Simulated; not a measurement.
Gas-phase reaction in SMILES: C[Si](C)(F)F [difluoro(dimethyl)silane] -> [CH2][Si](C)(F)F + H atom (the C-H bond at the site shown breaks; other sites are not compared here)
Each molecule is optimised on its own at B3LYP-D3(BJ)/def2-TZVP, one conformer each, not searched for the lowest.

Quantity: bond dissociation energy (electronic energy difference), in kcal/mol. Valence correlation only, unless marked. UHF or UKS for open shells. Spin-orbit coupling is left out. Non-relativistic. CBS(X,Y): correlation extrapolated as X^-3; Hartree-Fock from the larger set.

| level | program | bond dissociation energy (kcal/mol) | minus last row |
|---|---|---|---|
| HF/6-31G* | unnamed code | 82.2 | -27.2 |
| HF/cc-pV(Q+d)Z | unnamed code | 81.6 | -27.8 |
| BLYP-D3(BJ)/def2-TZVPD | unnamed code + dftd3 | 106.4 | -3.0 |
| revPBE-D3(BJ)/def2-TZVPD | unnamed code + dftd3 | 105.0 | -4.4 |
| revPBE-D4/def2-TZVPD | unnamed code + dftd4 | 105.1 | -4.3 |
| PBE0/STO-3G | unnamed code | 137.2 | 27.8 |
| PBE0/6-31G* | unnamed code | 107.0 | -2.4 |
| BHLYP-D4/def2-TZVPD | unnamed code + dftd4 | 105.6 | -3.8 |
| r2SCANh-D4/def2-TZVPD | unnamed code + dftd4 | 104.5 | -4.9 |
| CAM-B3LYP-D4/def2-TZVPD | unnamed code + dftd4 | 107.9 | -1.5 |
| LC-wPBE/def2-TZVPD | unnamed code | 105.5 | -3.9 |
| wB97X-V/def2-TZVPD | unnamed code | 108.8 | -0.6 |
| MP2/6-31G | unnamed code | 98.6 | -10.8 |
| SCS-MP2/cc-pV(D+d)Z | unnamed code | 104.8 | -4.6 |
| CCSD/cc-pV(D+d)Z | unnamed code | 103.8 | -5.6 |
| CCSD/cc-pV(T+d)Z | unnamed code | 106.9 | -2.5 |
| CCSD/cc-pV(Q+d)Z | unnamed code | 107.6 | -1.8 |
| CCSD/CBS(cc-pV(T+d)Z,cc-pV(Q+d)Z) | unnamed code | 108.2 | -1.2 |
| CCSD(T)/cc-pV(D+d)Z | unnamed code | 104.6 | -4.8 |
| CCSD(T)/cc-pV(T+d)Z | unnamed code | 108.0 | -1.4 |
| CCSD(T)/CBS(cc-pV(T+d)Z,cc-pV(Q+d)Z) | unnamed code | 109.4 | 0.0 |
